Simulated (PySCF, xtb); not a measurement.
C₃H₂F₃, SMILES [CH]=CC(F)(F)F (connectivity only; charge and spin as stated), charge +1, multiplicity 1.

GFN2-xTB in xtb at its own geometry gives an orbital gap of 3.17 eV.

The structure is a stationary point at B3LYP-D3(BJ)/def2-SVP. The multiplicity is an assumed one; no other spin state was optimised. The isomer is the one that the SMILES or the coordinates give; other isomers of the formula were not compared.

Task: What does B3LYP/def2-TZVP (PySCF) give? (An estimate is asked for; the answer gives what the named calculation found.)

Result: gap 5.01 eV (levels -16.37 and -11.36 eV).
